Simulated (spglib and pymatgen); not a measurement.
```
CELL_PARAMETERS angstrom
     -4.01206     4.01206     6.47523
      4.01206    -4.01206     6.47523
      4.01206     4.01206    -6.47523
ATOMIC_POSITIONS crystal
  Er 0.50000 0.50000 0.00000
  Er 0.00000 0.00000 0.00000
  Er 0.51444 0.01444 0.80768
  Er 0.48556 0.98556 0.19232
  Er 0.01444 0.20676 0.50000
  Er 0.98556 0.79324 0.50000
  Er 0.20676 0.70676 0.19232
  Er 0.79324 0.29324 0.80768
  Er 0.70676 0.51444 0.50000
  Er 0.29324 0.48556 0.50000
  Bi 0.25000 0.25000 0.00000
  Bi 0.75000 0.75000 0.00000
  Au 0.13846 0.63846 0.77692
  Au 0.86154 0.36154 0.22308
  Au 0.63846 0.86154 0.50000
  Au 0.36154 0.13846 0.50000
```

Problem. Convert this structure to an XYZ file.

Solution. 
```xyz
16
Lattice="-4.0121 4.0121 6.4752 4.0121 -4.0121 6.4752 4.0121 4.0121 -6.4752" Properties=species:S:1:pos:R:3 pbc="T T T"
Er     0.0000     0.0000     6.4752
Er     0.0000     0.0000     0.0000
Er     1.2344     5.2465    -1.8053
Er     2.7776    -1.2344     8.2805
Er     2.7776     1.2344    -1.8053
Er     1.2344     2.7776     8.2805
Er     2.7776    -1.2344     4.6699
Er     1.2344     5.2465     1.8053
Er     1.2344     2.7776     4.6699
Er     2.7776     1.2344     1.8053
Bi     0.0000     0.0000     3.2376
Bi     0.0000     0.0000     9.7128
Au     5.1231     1.1110     0.0000
Au    -1.1110     2.9010     6.4752
Au     2.9010     1.1110     6.4752
Au     1.1110     2.9010     0.0000
```

Coordinates from mp-1181438 of the Materials Project (computed, not measured). By spglib and pymatgen, symprec 0.01 Å.
